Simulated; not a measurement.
composition Al7Si, cell Al56Si8, first heated far above this temperature, then brought to it, held near 2 GPa [in the run: it was liquid; mean temperature 1072 K (target 1060 K)]; MD at a mean temperature of 1072 K and a mean pressure of 1.4 GPa, 6.0 ps sampled (in preparation the cell's shape was held), k-points: one point, (1/4, 1/4, 1/4), no spin polarisation or spin-orbit coupling.

Prepared by CHGNet MD, then a few hundred DFT steps. The atoms began on random sites, so units and networks may differ from a laboratory melt's. The cell wasn't fully relaxed to the target pressure: the run's mean is 1.4 GPa. On the run's last frame a denser k-mesh moved the forces by 0.097 eV/Å rms, the static pressure by -0.05 GPa and the free energy by -10 meV/atom, which is about how far such values are converged. Warnings of the run: stress scf threshold loose, symmetry auto disabled.

Q: Estimate the Al-Al-Si angle; first peak of g(Al-Si); coordination of Al (bonds up to Al-Al 3.90, Al-Si 3.42 Å); Al-Si-Al angle that PBE returns for this input.

A: 
- Al-Al-Si angle: mean 95°, spread 35°, most frequent near 52°
- first peak of g(Al-Si): 2.58 Å, height 3.2
- coordination of Al (bonds up to Al-Al 3.90, Al-Si 3.42 Å): 12.3 (12-fold 31 %, 13-fold 26 %, 11-fold 19 %)
- Al-Si-Al angle: mean 98°, spread 33°, most frequent near 62°
